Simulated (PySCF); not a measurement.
Gas-phase reaction: 3 WO₂Cl₂ + Cl₂ + H₂ ⇌ 2 WOCl₄ + WO₂(OH)₂

Computed with PySCF and rigid-rotor harmonic-oscillator thermochemistry at 1 bar. † marks an energy on the PBE0/def2-TZVP geometry and frequencies; other levels use their own. MP2 freezes the core. All species are closed-shell singlets. W: scalar-relativistic def2 core potential, no spin-orbit coupling. MP2 isn't extrapolated to the basis-set limit.

| level | ΔH°(298 K), kJ |
|---|---|
| BLYP/def2-TZVP† | -137 |
| HF/def2-TZVP† | ? |
| MP2/def2-TZVPP† | -166 |
| PBE/def2-SVP | ? |
| PBE0/def2-QZVP† | ? |
| PBE0/def2-TZVP | -213 |
| LDA/def2-TZVP† | -298 |

Task: Fill in the missing entries.

Result: 
- HF/def2-TZVP†, ΔH°(298 K), kJ: -197
- PBE/def2-SVP, ΔH°(298 K), kJ: -228
- PBE0/def2-QZVP†, ΔH°(298 K), kJ: -222
